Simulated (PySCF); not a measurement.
Gas-phase reaction: 2 InBr + 4 HCl → 2 InCl2 + 2 H2 + Br2

Computed with PySCF and rigid-rotor harmonic-oscillator thermochemistry at 1 bar. † marks an energy on the PBE0/def2-TZVP geometry and frequencies. MP2 and CCSD(T) freeze the core. Open shells (unrestricted): InCl2 (multiplicity 2); the rest are closed-shell singlets. B3LYP is the form with VWN-RPA correlation. In: scalar-relativistic def2 core potential, no spin-orbit coupling. Br: all electrons, no relativistic terms. InCl2: computed as isolated molecules; such fragments, hydroxides, amides, oligomers or adducts are transient or little studied in the gas. MP2 isn't extrapolated to the basis-set limit; its ΔH°(298 K) is 206.2 kJ in def2-SVP and 236.5 kJ in def2-TZVPP. CCSD(T) isn't extrapolated to the basis-set limit; its ΔH°(298 K) is 228.1 kJ in def2-SVP and 225.4 kJ in def2-TZVPP. The harmonic model lacks anharmonicity and excited electronic states, which grow with temperature; levels with a mode under 35 cm⁻¹ are left out. Soft modes under 120 cm⁻¹ make the harmonic entropy rough for InCl2.

ΔH° and ΔS° at 298 K: B3LYP/def2-TZVP† 207 kJ, -133 J/K; CCSD(T)/def2-SVP† 228 kJ, -133 J/K; CCSD(T)/def2-TZVPP† 225 kJ, -133 J/K; HF/def2-TZVP† 166 kJ, -133 J/K; MP2/def2-SVP† 206 kJ, -133 J/K.

Problem. With the heat capacities included, give log10 K (1 bar) at 500, 1400, 1800, 2000, 2500 K from B3LYP/def2-TZVP†, CCSD(T)/def2-SVP†, CCSD(T)/def2-TZVPP†, HF/def2-TZVP†, MP2/def2-SVP†.

Solution. 
| T (K) | B3LYP/def2-TZVP† | CCSD(T)/def2-SVP† | CCSD(T)/def2-TZVPP† | HF/def2-TZVP† | MP2/def2-SVP† |
|---|---|---|---|---|---|
| 500 | -28.4 | -30.7 | -30.4 | -24.2 | -28.4 |
| 1400 | -14.0 | -14.8 | -14.7 | -12.5 | -14.0 |
| 1800 | -12.2 | -12.8 | -12.7 | -11.0 | -12.1 |
| 2000 | -11.5 | -12.1 | -12.0 | -10.4 | -11.5 |
| 2500 | -10.3 | -10.8 | -10.7 | -9.5 | -10.3 |
